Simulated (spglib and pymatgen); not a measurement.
```cif
data_Cs4Ho12Te20
_chemical_formula_sum 'Cs4 Ho12 Te20'
_space_group_name_H-M_alt 'Pnma'
_space_group_IT_number 62
_space_group_name_Hall '-P 2ac 2n'
_cell_length_a 23.73917
_cell_length_b 4.39759
_cell_length_c 13.14126
_cell_angle_alpha 90.000
_cell_angle_beta 90.000
_cell_angle_gamma 90.000
loop_
_atom_site_label
_atom_site_type_symbol
_atom_site_symmetry_multiplicity
_atom_site_Wyckoff_symbol
_atom_site_fract_x
_atom_site_fract_y
_atom_site_fract_z
_atom_site_occupancy
Cs1 Cs 4 c 0.08880 0.25000 0.35460 1
Ho1 Ho 4 c 0.19760 0.25000 0.04610 1
Ho2 Ho 4 c 0.17490 0.25000 0.70250 1
Ho3 Ho 4 c 0.44440 0.25000 0.39210 1
Te1 Te 4 c 0.06880 0.25000 0.05580 1
Te2 Te 4 c 0.04720 0.25000 0.73100 1
Te3 Te 4 c 0.19720 0.75000 0.20180 1
Te4 Te 4 c 0.32560 0.25000 0.04510 1
Te5 Te 4 c 0.31390 0.25000 0.37500 1
```

**Question.** Describe the stacking of atomic layers parallel to (010) and the surface mesh of an ideal cut.

**Answer.** Surface mesh 13.141 Å × 23.739 Å, angle 90.0°, area 311.96 Å². The stacking repeats (up to a lateral shift) every 4.398 Å. Layers (atoms within 0.1 Å grouped), per mesh:

```json
[
 {"layer": "1", "height (Å)": "0.00", "atoms": "Cs2 Ho6 Te10", "gap to next (Å)": "2.20"},
 {"layer": "2", "height (Å)": "2.20", "atoms": "Cs2 Ho6 Te10", "gap to next (Å)": "2.20"}
]
```

Structure: Materials Project mp-18505, relaxed with DFT. (spglib and pymatgen; tolerance 0.01 Å.)
